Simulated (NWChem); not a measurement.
```json
[
 {"": "A", "SMILES": "F[C@@H]1C=C[SiH2]1", "formula": "C3H5FSi", "geometry optimised at": "B3LYP/6-31G* (spherical d)"},
 {"": "B", "SMILES": "C1(CC1)[SeH]", "formula": "C3H6Se", "geometry optimised at": "PBE0/def2-SVP"},
 {"": "C", "SMILES": "F[SiH2]C[SiH3]", "formula": "CH7FSi2", "geometry optimised at": "PBE0/def2-SVP"},
 {"": "D", "SMILES": "O=CC[SiH2]O", "formula": "C2H6O2Si", "geometry optimised at": "B3LYP/6-31G* (spherical d)"}
]
```

Task: Rank by dipole moment, lowest first, as NWChem gives it at PBE/def2-SVP. Flexible species stand in one conformer each, which need not be the lowest.

Result: B (1.31 D), A (1.58 D), C (1.84 D), D (2.43 D)
